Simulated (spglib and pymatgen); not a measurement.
**CeMn₂(GeO₃)₄: a form to analyse**

Space group P4/nbm, origin choice 1 (No. 125); a = 9.9887 Å, b = 9.9887 Å, c = 4.9690 Å, α = 90.00°, β = 90.00°, γ = 90.00°

| atom | site | symmetry | x | y | z |
|---|---|---|---|---|---|
| Ce | 2b | 422 | 0.5000 | 0.5000 | 0.5000 |
| Mn | 4f | ..2/m | 0.2500 | 0.2500 | 0.5000 |
| Ge | 8k | .2. | 0.0000 | 0.2740 | 0.0000 |
| O | 16n | 1 | 0.0834 | 0.1863 | 0.2560 |
| O | 8m | ..m | 0.3800 | 0.1200 | 0.1730 |

**Question.** Which reflections appear in the electron diffraction pattern down [111]?

**Answer.** one of each Friedel pair, out to 0.73 1/Å (kinematic intensities, thin crystal, no double diffraction; above 0.5 % of the strongest):

```json
[
 {"hkl": "1 -1 0", "g (1/Å)": "0.142", "d (Å)": "7.063", "I (%)": "22"},
 {"hkl": "2 -2 0", "g (1/Å)": "0.283", "d (Å)": "3.532", "I (%)": "4.0"},
 {"hkl": "3 -2 -1", "g (1/Å)": "0.413", "d (Å)": "2.420", "I (%)": "16"},
 {"hkl": "2 -3 1", "g (1/Å)": "0.413", "d (Å)": "2.420", "I (%)": "16"},
 {"hkl": "3 -3 0", "g (1/Å)": "0.425", "d (Å)": "2.354", "I (%)": "21"},
 {"hkl": "1 1 -2", "g (1/Å)": "0.427", "d (Å)": "2.344", "I (%)": "1.0"},
 {"hkl": "3 -1 -2", "g (1/Å)": "0.512", "d (Å)": "1.953", "I (%)": "17"},
 {"hkl": "1 -3 2", "g (1/Å)": "0.512", "d (Å)": "1.953", "I (%)": "17"},
 {"hkl": "4 -3 -1", "g (1/Å)": "0.540", "d (Å)": "1.854", "I (%)": "1.3"},
 {"hkl": "3 -4 1", "g (1/Å)": "0.540", "d (Å)": "1.854", "I (%)": "1.3"},
 {"hkl": "4 -4 0", "g (1/Å)": "0.566", "d (Å)": "1.766", "I (%)": "100"},
 {"hkl": "4 -2 -2", "g (1/Å)": "0.602", "d (Å)": "1.661", "I (%)": "0.7"},
 {"hkl": "2 -4 2", "g (1/Å)": "0.602", "d (Å)": "1.661", "I (%)": "0.7"},
 {"hkl": "5 -5 0", "g (1/Å)": "0.708", "d (Å)": "1.413", "I (%)": "17"},
 {"hkl": "4 -1 -3", "g (1/Å)": "0.731", "d (Å)": "1.367", "I (%)": "3.2"},
 {"hkl": "1 -4 3", "g (1/Å)": "0.731", "d (Å)": "1.367", "I (%)": "3.2"}
]
```

Structure: Materials Project mp-21635, relaxed with DFT. By spglib and pymatgen, symprec 0.01 Å.
